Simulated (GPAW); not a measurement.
## Short convergence ladders for Rh (Fm-3m, 1 atom in the cell)

```yaml
crystal:
  lattice:
    - [0.00000, 1.90950, 1.90950]
    - [1.90950, 0.00000, 1.90950]
    - [1.90950, 1.90950, 0.00000]
  atoms:
    - { symbol: Rh, position: [0.00000, 0.00000, 0.00000] }
```

Base method: PBE, GPAW PAW datasets PBE (gpaw-data 1.0.1) (plane waves; GPAW 25.7.0).

Base settings: mode = pw; ecut = 550 eV; xc = PBE; kpts = 13 13 13; mesh shift (steps) = 0 0 0; occupations.name = fermi-dirac; occupations.width = 0.1 eV; nbands = -5; convergence.forces = 0.001 eV/Å; symmetry.symmorphic = false.

The count of work is k-points × plane waves × bands × iterations; it is no time. 

**The width of Methfessel-Paxton smearing**

In this ladder: kpts = 21 21 21; occupations.name = methfessel-paxton; occupations.order = 1.

Narrow widths need finer meshes than wide ones, so the last steps can hold mesh noise.

```csv
occupations.width,free energy less the last step's (meV/atom)
1 eV,-11.22
0.5 eV,2.81
0.3 eV,1.28
0.2 eV,0.37
0.1 eV,-0.02
0.05 eV,0.00
```

Widest occupations.width that holds the free energy within 2 meV/atom of the last step, with all finer ones: 0.3 eV; the step before is off by 2.8 meV/atom.

**The SCF threshold**

In this ladder: convergence.forces = default. Moved along: convergence.density, convergence.eigenstates.

The mesh stays at the base's, so the ladder's end is converged at best in this setting alone.

```csv
convergence.energy,pressure (GPa),count of work / last
0.007 eV/electron,3.91,0.23
0.0007 eV/electron,4.55,0.35
7e-05 eV/electron,4.54,0.40
7e-06 eV/electron,4.55,0.42
7e-07 eV/electron,4.54,0.49
7e-08 eV/electron,4.54,0.51
7e-09 eV/electron,4.54,0.67
7e-10 eV/electron,4.54,0.70
7e-12 eV/electron,4.54,1.0
```

Coarsest convergence.energy that holds the pressure within 0.1 GPa of the last step, with all finer ones: 0.0007 eV/electron, at 0.35 of the last step's count of work; the step before is off by 0.63 GPa.

On the base run: the starting cell has typed, rounded lattice constants, without a prior relaxation at this level. Its lattice was rescaled by up to half a per cent. Spin polarisation is off. In the base run, with a pressure of about 5 GPa the cell is away from its equilibrium volume at this level.
